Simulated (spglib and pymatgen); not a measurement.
This cell was written in a non-standard basis with a shifted origin.

```
Tm4CdPd
1.0
    0.00000     6.71660     6.71660
    0.00000    -6.71660     6.71660
    6.71660    -6.71660     0.00000
Cd Pd Tm
4 4 16
Direct
  0.18796   0.69782   0.14511
  0.18796   0.02682   0.81611
  0.18796   0.02682   0.14511
  0.85896   0.02682   0.81611
  0.75068   0.58954   0.27055
  0.17080   0.58954   0.69067
  0.75068   0.00966   0.27055
  0.75068   0.58954   0.69067
  0.17081   0.37947   0.48061
  0.96042   0.79928   0.27119
  0.54061   0.37947   0.48061
  0.54061   0.00967   0.48061
  0.41658   0.63370   0.98061
  0.17081   0.00967   0.48061
  0.54158   0.79928   0.27119
  0.79484   0.25544   0.35887
  0.54061   0.00967   0.85041
  0.96042   0.79928   0.69003
  0.79484   0.63370   0.98061
  0.41658   0.63370   0.60235
  0.79484   0.25544   0.98061
  0.17081   0.37947   0.11081
  0.41658   0.25544   0.98061
  0.96042   0.38044   0.69003
```

Q: Reduce this cell to its standard setting and name the space group.

A: Cubic, point group -43m, Pearson symbol cF96; the primitive cell holds 24 atoms. Sites, in one of the equivalent choices of origin:

Space group F-43m (No. 216); a = b = c = 13.433 Å, α = β = γ = 90.00°

```
atom  site  symmetry       x       y       z
----  ----  --------  ------  ------  ------
Tm     16e       .3m  0.6047  0.6047  0.6047
Tm     24g      2.mm  0.0609  0.2500  0.2500
Tm     24f      2.mm  0.0000  0.0000  0.1849
Cd     16e       .3m  0.8323  0.8323  0.8323
Pd     16e       .3m  0.3950  0.3950  0.3950
```

The structure is the DFT-relaxed one (GGA, GGA+U or r2SCAN) of Materials Project entry mp-1208067. (spglib and pymatgen; tolerance 0.01 Å.)
